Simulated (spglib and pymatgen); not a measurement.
# NaFe(SeO$_{3}$)$_{2}$ structure problem

Space group Pnma (No. 62); a = 12.762 Å, b = 5.459 Å, c = 8.053 Å, α = β = γ = 90.00°

```tsv
atom	site	symmetry	x	y	z
Na	4c	.m.	0.1137	0.7500	0.4896
Fe	4c	.m.	0.1010	0.2500	0.7979
Se	4c	.m.	0.0677	0.2500	0.2127
Se	4c	.m.	0.2065	0.7500	0.0052
O	8d	1	0.0000	0.0074	0.3002
O	4c	.m.	0.0225	0.2500	0.0115
O	8d	1	0.2890	0.0015	0.3714
O	4c	.m.	0.1628	0.2500	0.5625
```

Primitive lattice vectors (Å):
```
12.7620   0.0000   0.0000
 0.0000   5.4586   0.0000
 0.0000   0.0000   8.0535
```

### Question
Compute the reciprocal basis b1, b2, b3 (a_i·b_j = 2π δ_ij).

### Answer
rows in 1/Å:
```
0.4923  0.0000  0.0000
0.0000  1.1511  0.0000
0.0000  0.0000  0.7802
```

Zone volume 0.4421 Å⁻³.

### Question
How many irreducible k-points remain of a Γ-centred 3×6×4 mesh, with time reversal?

### Answer
24 of 72.

The structure is the DFT-relaxed one (GGA, GGA+U or r2SCAN) of Materials Project entry mp-880385. By spglib and pymatgen, symprec 0.01 Å.
